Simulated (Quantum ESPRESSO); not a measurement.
Quantum ESPRESSO 7.5, DFT, PBE, plane waves, SSSP 1.1.2 efficiency PBE: 3C-SiC, atoms displaced (Si8C8), 16 atoms. Basis and mesh were picked for this test and aren't claimed converged.

| Property | Value |
|---|---|
| cell | 6.17, 6.17, 6.17 Å; 60, 60, 60° |
| distance to the nearest atom | 1.77 to 1.87 Å |
| task | scf |
| k mesh | 3×3×3 |
| ecutwfc | 45 Ry |
| ecutrho | 360 Ry |
| occupations | fixed |
| conv_thr | 1.6e-08 Ry |
| tprnfor | true |
| tstress | false |
| k-point pools (-nk) | 8 |
| diagonalization | david (default) |
| mixing_mode | plain (default) |
| mixing_beta | 0.7 (default) |
| mixing_ndim | 8 (default) |
| k-points computed | 14 |
| bands | 32 |
| electrons | 64 |
| G-vectors of the density | 129045 |
| FFT grid | 72×72×72 |

Hardware: Intel Xeon 6 (Granite Rapids), 96 cores on 1 socket, 2 hardware threads a core, 3 L3 cache groups, 3 NUMA nodes.

Times are wall-clock medians of two to five runs, from launch to exit, with nothing else on the machine. Processes are pinned to neighbouring cores unless said otherwise. The times hold for this build (conda-forge: Open MPI 5.0, OpenMP, OpenBLAS 0.3.34 (pthreads), FFTW, ScaLAPACK, ELPA). Scratch files lie in a memory file system.

Measured:

| cores | layout | wall time |
|---|---|---|
| 8 | 8 ranks | 13 s |
| 24 | 24 ranks | 5.5 s |
| 32 | 32 ranks | 4.5 s |
| 48 | 48 ranks | 3.5 s |

**Question.** Take a serial part s and a parallel part w, T = s + w/p on p cores. What does the fit give for 16 ranks and for 64 ranks, and what is measured?

**Answer.** A fit of relative deviations gives s = 1.6 s and w = 92 core-seconds; it misses the rows shown by at most 1 %.

| cores | layout | fit | measured | measured against fit |
|---|---|---|---|---|
| 16 | 16 ranks | 7.3 s | 7.2 s | -2 % |
| 64 | 64 ranks | 3.1 s | 3.0 s | -2 % |

Efficiency, counted from 8 cores, is near one half at 64 cores. The shortest time, 2.6 s, comes at 96 cores. The share that grows most is that of start and exit outside the program's clock: from 4.5 % of the time on 8 cores to 31 % on 96. The largest part on 96 cores, start and exit outside the program's clock, takes 0.58 s on 8 and 0.80 s there.
